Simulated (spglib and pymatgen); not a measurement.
**KLu₃F₁₀: a form to analyse**

Space group Fm-3m (No. 225); a = b = c = 11.210 Å, α = β = γ = 90.00°

| atom | site | symmetry | x | y | z |
|---|---|---|---|---|---|
| K | 8c | -43m | 0.2500 | 0.2500 | 0.2500 |
| Lu | 24e | 4m.m | 0.0000 | 0.0000 | 0.2404 |
| F | 48i | m.m2 | 0.1654 | 0.1654 | 0.5000 |
| F | 32f | .3m | 0.1119 | 0.1119 | 0.1119 |

**Question.** Treat the ions as point charges K +1, Lu +3, F -1: what are the Madelung potentials and the lattice sum per formula unit?

**Answer.** Ewald energy -192.92 eV per KLu3F10 (-18614 kJ/mol). Potentials: K (8c) -11.74 V, Lu (24e) -28.83 V, F (48i) 10.87 V, F (32f) 12.35 V (zero of potential: the cell average). This is the point-charge term alone, without repulsion, polarisation or covalency.

Structure: Materials Project mp-1211423, relaxed with DFT. Worked out with spglib and pymatgen to 0.01 Å.
